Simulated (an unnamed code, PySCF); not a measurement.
Energy landscape of H₂Si, triplet (an excited state: the ground state is a singlet): symmetric bend, bond length relaxed. Scanned: H-Si-H angle. Other coordinates (Si-H bond length) were minimised at PBE0/def2-TZVP.

NEVPT4(SD)/cc-pVDZ = FIC NEVPT4(SD) on CASSCF(6,6)/cc-pVDZ, frozen core (unnamed code); UHF/3-21G = unrestricted Hartree-Fock/3-21G run with PySCF; CASSCF(6,6)/cc-pVDZ (unnamed code); FCI/cc-pVDZ = full CI/cc-pVDZ, frozen core (unnamed code).

Energies relative to the lowest point of each profile, in kcal/mol:

```json
[
 {"a / °": "165.82", "NEVPT4(SD)/cc-pVDZ": "18.5", "UHF/3-21G": "18.1", "CASSCF(6,6)/cc-pVDZ": "19.0"},
 {"a / °": "146.01", "NEVPT4(SD)/cc-pVDZ": "7.0", "UHF/3-21G": "7.3", "CASSCF(6,6)/cc-pVDZ": "7.1"},
 {"a / °": "141.26", "NEVPT4(SD)/cc-pVDZ": "4.8", "UHF/3-21G": "5.1", "CASSCF(6,6)/cc-pVDZ": "4.9"},
 {"a / °": "131.41", "NEVPT4(SD)/cc-pVDZ": "1.5", "UHF/3-21G": "1.6", "CASSCF(6,6)/cc-pVDZ": "1.6"},
 {"a / °": "122.26", "NEVPT4(SD)/cc-pVDZ": "0.0", "UHF/3-21G": "0.0", "CASSCF(6,6)/cc-pVDZ": "0.0"},
 {"a / °": "114.59", "NEVPT4(SD)/cc-pVDZ": "0.0", "UHF/3-21G": "0.1", "CASSCF(6,6)/cc-pVDZ": "0.0"},
 {"a / °": "109.95", "NEVPT4(SD)/cc-pVDZ": "0.7", "UHF/3-21G": "0.8", "CASSCF(6,6)/cc-pVDZ": "0.6"},
 {"a / °": "102", "NEVPT4(SD)/cc-pVDZ": "3.0", "UHF/3-21G": "3.3", "CASSCF(6,6)/cc-pVDZ": "2.9"},
 {"a / °": "91.97", "NEVPT4(SD)/cc-pVDZ": "8.2", "UHF/3-21G": "9.1", "CASSCF(6,6)/cc-pVDZ": "8.0"},
 {"a / °": "85.04", "NEVPT4(SD)/cc-pVDZ": "13.6", "UHF/3-21G": "15.0", "CASSCF(6,6)/cc-pVDZ": "13.2"},
 {"a / °": "75.11", "NEVPT4(SD)/cc-pVDZ": "24.0", "UHF/3-21G": "26.6", "CASSCF(6,6)/cc-pVDZ": "23.2"},
 {"a / °": "66.93", "NEVPT4(SD)/cc-pVDZ": "35.0", "UHF/3-21G": "39.1", "CASSCF(6,6)/cc-pVDZ": "34.2"}
]
```

### Question
Predict the corresponding FCI/cc-pVDZ column.

### Answer
165.82: 18.9; 146.01: 7.2; 141.26: 4.9; 131.41: 1.5; 122.26: 0.0; 114.59: 0.0; 109.95: 0.7; 102: 3.0; 91.97: 8.3; 85.04: 13.7; 75.11: 24.1; 66.93: 35.1 (kcal/mol).

The scan ran from 180.0 to 60.0; beyond the range shown the relaxed coordinates jump or full CI changes its symmetry label.
